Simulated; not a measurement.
Input (CCSDT(Q)/cc-pV(D+d)Z): A basis named .json is the Basis Set Exchange file of that set.

Input for the program:
```yaml
crystal:
  periodic: [false, false, false]
  atoms:
    - {symbol: Si, position_ang: [-0.70844056, -0.09930978, 0.31944507]}
    - {symbol: S, position_ang: [0.06862100, 1.86685465, -0.08840443]}
    - {symbol: S, position_ang: [0.50930893, -1.78267460, -0.24565450]}
    - {symbol: H, position_ang: [-1.89358281, -0.20413037, -0.56915304]}
    - {symbol: H, position_ang: [1.08093465, 1.79251297, 0.79283389]}
    - {symbol: H, position_ang: [1.48393710, -1.54492633, 0.64903108]}
basis:
  gaussian:
    orbitals: cc-pV_D+d_Z.json
magnetization: {spin_polarized: true, initial_magnetization: 1}
correlation: {method: ccsdt_q, electrons: outside_noble_gas}
```

Output:

```
Functional definition: HF
integrals: 0.20 GiB planned
1620 factors; integrals over basis functions are off by at most 2.3e-7 eV
mean field: 0.59 GiB planned
mean field evaluation 1: about -29543.9229 eV, gradient 1.2e1 eV
mean field evaluation 2: about -29543.9522 eV, gradient 1.2e1 eV
mean field evaluation 4: about -29545.4340 eV, gradient 2.0e0 eV
mean field evaluation 8: about -29545.5012 eV, gradient 2.5e-1 eV
mean field evaluation 16: about -29543.9221 eV, gradient 1.2e1 eV
mean field -29545.50311039 eV, -1085.7772126456 hartree, gradient 5.8e-6 eV, S^2 0.758233; 0 other end points of the search recorded, 0 dependent functions left out
15 core orbitals not correlated
reference -29545.50311039 eV, -1085.7772126456 hartree; 10, 9 occupied and 59, 60 virtual orbitals, 1620 factors
second order -9.56338704 eV of doubles, -0.00000000 eV of singles
coupled cluster: 5.66 GiB planned
cycle   1  -10.48454681 eV  change   -9.2e-1 eV  update   9.7e-2
cycle   2  -11.04851463 eV  change   -5.6e-1 eV  update   4.1e-2
cycle   3  -11.27524642 eV  change   -2.3e-1 eV  update   2.4e-2
cycle   4  -11.25368774 eV  change    2.2e-2 eV  update   8.6e-3
cycle   5  -11.25453485 eV  change   -8.5e-4 eV  update   5.3e-3
cycle   6  -11.25722265 eV  change   -2.7e-3 eV  update   2.3e-3
cycle   7  -11.25714397 eV  change    7.9e-5 eV  update   1.3e-3
cycle   8  -11.25742063 eV  change   -2.8e-4 eV  update   5.1e-4
cycle   9  -11.25763833 eV  change   -2.2e-4 eV  update   2.3e-4
cycle  10  -11.25748042 eV  change    1.6e-4 eV  update   1.0e-4
cycle  11  -11.25747255 eV  change    7.9e-6 eV  update   4.9e-5
cycle  12  -11.25750052 eV  change   -2.8e-5 eV  update   2.2e-5
cycle  13  -11.25752212 eV  change   -2.2e-5 eV  update   1.1e-5
cycle  14  -11.25753601 eV  change   -1.4e-5 eV  update   5.2e-6
cycle  15  -11.25753795 eV  change   -1.9e-6 eV  update   2.6e-6
cycle  16  -11.25753683 eV  change    1.1e-6 eV  update   1.4e-6
perturbative correction -0.02587419 eV, -0.0009508589 hartree
Total energy: -29556.78652141 eV, -1086.1918703524 hartree
```
